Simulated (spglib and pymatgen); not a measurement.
Space group R-3, hexagonal axes (No. 148); a = b = 13.3926 Å, c = 16.4314 Å, α = β = 90.00°, γ = 120.00°

| atom | site | symmetry | x | y | z |
|---|---|---|---|---|---|
| Sn | 18f | 1 | 0.1178 | 0.3959 | 0.2216 |
| Sn | 18f | 1 | 0.1640 | 0.1627 | 0.1613 |
| Te | 18f | 1 | 0.2805 | 0.0650 | 0.0649 |
| Te | 18f | 1 | 0.0157 | 0.1796 | 0.3342 |
| Ir | 18f | 1 | 0.1667 | 0.3337 | 0.0814 |
| Ir | 6c | 3. | 0.0000 | 0.0000 | 0.2511 |

Problem. Which lines does a powder of this crystal give with Cu Kα radiation (λ = 1.54184 Å)?

Solution. Simulated powder pattern, Cu Kα, λ = 1.54184 Å (kinematic, ideal powder, no thermal factors, no anomalous dispersion; the 30 strongest lines at most, above 1 %, up to 2θ = 90°):

| 2θ (°) | d (Å) | I/Imax (%) | hkl |
|---|---|---|---|
| 18.73 | 4.738 | 100 | (2 0 -2 2) |
| 26.59 | 3.352 | 18 | (0 2 -2 4) |
| 26.62 | 3.348 | 18 | (2 2 -4 0) |
| 29.81 | 2.997 | 82 | (3 -1 -2 4)+(2 1 -3 4) |
| 29.83 | 2.995 | 83 | (3 1 -4 2)+(4 -1 -3 2) |
| 32.75 | 2.734 | 14 | (0 4 -4 2) |
| 35.41 | 2.535 | 15 | (2 -1 -1 6)+(1 1 -2 6) |
| 35.44 | 2.533 | 15 | (4 -3 -1 4)+(1 3 -4 4) |
| 35.46 | 2.531 | 15 | (2 3 -5 2)+(5 -3 -2 2) |
| 35.47 | 2.531 | 15 | (4 1 -5 0)+(1 4 -5 0) |
| 37.98 | 2.369 | 15 | (4 0 -4 4) |
| 42.65 | 2.120 | 71 | (2 2 -4 6)+(4 -2 -2 6) |
| 42.69 | 2.118 | 71 | (6 -2 -4 2)+(4 2 -6 2) |
| 46.93 | 1.936 | 25 | (2 0 -2 8) |
| 46.99 | 1.934 | 49 | (6 -4 -2 4)+(2 4 -6 4) |
| 47.01 | 1.933 | 25 | (6 0 -6 0) |
| 48.97 | 1.860 | 9.3 | (1 2 -3 8)+(3 -2 -1 8) |
| 49.01 | 1.859 | 11 | (1 4 -5 6)+(4 1 -5 6) |
| 49.05 | 1.857 | 19 | (2 5 -7 0)+(7 -4 -3 2) |
| 56.61 | 1.626 | 10 | (2 3 -5 8)+(5 -3 -2 8) |
| 56.67 | 1.624 | 14 | (8 -3 -5 2)+(5 3 -8 2) |
| 61.91 | 1.499 | 12 | (6 -2 -4 8)+(4 2 -6 8) |
| 61.96 | 1.498 | 12 | (6 2 -8 4)+(8 -2 -6 4) |
| 65.33 | 1.428 | 17 | (8 -4 -4 6)+(4 4 -8 6) |
| 68.65 | 1.367 | 12 | (0 8 -8 4) |
| 71.80 | 1.315 | 9.5 | (2 4 -6 10)+(6 -4 -2 10) |
| 71.89 | 1.313 | 9.6 | (10 -4 -6 2)+(6 4 -10 2) |
| 84.30 | 1.149 | 18 | (2 8 -10 6)+(10 -8 -2 6) |
| 87.25 | 1.117 | 18 | (0 6 -6 12)+(6 0 -6 12) |
| 87.38 | 1.116 | 15 | (6 6 -12 0) |

Structure: Materials Project mp-5142, relaxed with DFT. Worked out with spglib and pymatgen to 0.01 Å.
